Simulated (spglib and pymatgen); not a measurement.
**Ba₃Sr₉Al₄(O₄F)₄ in P422**

```cif
data_Al4Ba3F4O16Sr9
_chemical_formula_sum 'Ba3 Sr9 Al4 O16 F4'
_space_group_name_H-M_alt 'P422'
_space_group_IT_number 89
_space_group_name_Hall 'P 4 2'
_cell_length_a 6.95230
_cell_length_b 6.95230
_cell_length_c 11.29053
_cell_angle_alpha 90.000
_cell_angle_beta 90.000
_cell_angle_gamma 90.000
loop_
_atom_site_label
_atom_site_type_symbol
_atom_site_symmetry_multiplicity
_atom_site_Wyckoff_symbol
_atom_site_fract_x
_atom_site_fract_y
_atom_site_fract_z
_atom_site_occupancy
Ba1 Ba 1 b 0.00000 0.00000 0.50000 1
Ba2 Ba 1 a 0.00000 0.00000 0.00000 1
Ba3 Ba 1 d 0.50000 0.50000 0.50000 1
Sr1 Sr 8 p 0.33100 0.17020 0.24950 1
Sr2 Sr 1 c 0.50000 0.50000 0.00000 1
Al1 Al 2 e 0.00000 0.50000 0.00000 1
Al2 Al 2 f 0.00000 0.50000 0.50000 1
O1 O 8 p 0.14140 0.36350 0.10290 1
O2 O 8 p 0.13830 0.36200 0.39630 1
F1 F 2 g 0.00000 0.00000 0.24970 1
F2 F 2 h 0.50000 0.50000 0.24670 1
```

Problem. Decompose the zone-centre vibrations into irreducible representations and say which are IR or Raman active.

Solution. Point group 422, 36 atoms in the primitive cell, 108 modes. Γ = 11A1 + 17A2 + 9B1 + 11B2 + 30E. Acoustic: A2 + E. IR active: 16A2 + 29E. Raman active: 11A1 + 9B1 + 11B2 + 29E. Silent: none. (Labels as in phonopy's character tables, standard setting.)…

Coordinates from mp-1228149 of the Materials Project (computed, not measured). Analysis: spglib and pymatgen, 0.01 Å.
